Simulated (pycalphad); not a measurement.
All values are pycalphad results on the COST 507 light-alloy database (1999) (1 atm), not direct measurements. The data set is of 1999 and partly superseded. Phase fractions are per mole of atoms.

Problem. Give the equilibrium state of Al-22.1Zr (at.%) at 1825 K.

Solution. AL3ZR, fraction 0.731, with 25.0 Zr at.%; liquid, fraction 0.269, with 14.2 Zr at.%.

Problem. Give the equilibrium state of Al-22.1Zr (at.%) at 550 K.

Solution. AL3ZR, fraction 0.884, with 25.0 Zr at.%; fcc, fraction 0.116, with <0.01 Zr at.%.

Database names, with the compositions (at.%) that they take in these runs: AL3ZR: Al 75 Zr 25.
